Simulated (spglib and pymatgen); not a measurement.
**KBa$_{2}$Nb$_{3}$O$_{9}$ in P-3m1**

Space group P-3m1 (No. 164); a = b = 5.8348 Å, c = 7.1386 Å, α = β = 90.00°, γ = 120.00°

```tsv
atom	site	symmetry	x	y	z
K	1a	-3m.	0.0000	0.0000	0.0000
Ba	2d	3m.	0.6667	0.3333	0.3297
Nb	1b	-3m.	0.0000	0.0000	0.5000
Nb	2d	3m.	0.3333	0.6667	0.1634
O	6i	.m.	0.1681	0.3362	0.3359
O	3e	.2/m.	0.0000	0.5000	0.0000
```

**Question.** What layers does a cut along (001) meet, and what is the surface unit cell?

**Answer.** Surface mesh 5.835 Å × 5.835 Å, angle 120.0°, area 29.48 Å². The stacking repeats (up to a lateral shift) every 7.139 Å. Layers (atoms within 0.1 Å grouped), per mesh:

| layer | height (Å) | atoms | gap to next (Å) |
|---|---|---|---|
| 1 | 0.00 | Nb | 1.17 |
| 2 | 1.17 | K O3 | 1.17 |
| 3 | 2.33 | Nb | 1.22 |
| 4 | 3.55 | Ba O3 | 1.18 |
| 5 | 4.74 | Nb | 1.18 |
| 6 | 5.92 | O3 Ba | 1.22 |

Coordinates from mp-1223493 of the Materials Project (computed, not measured). By spglib and pymatgen, symprec 0.01 Å.
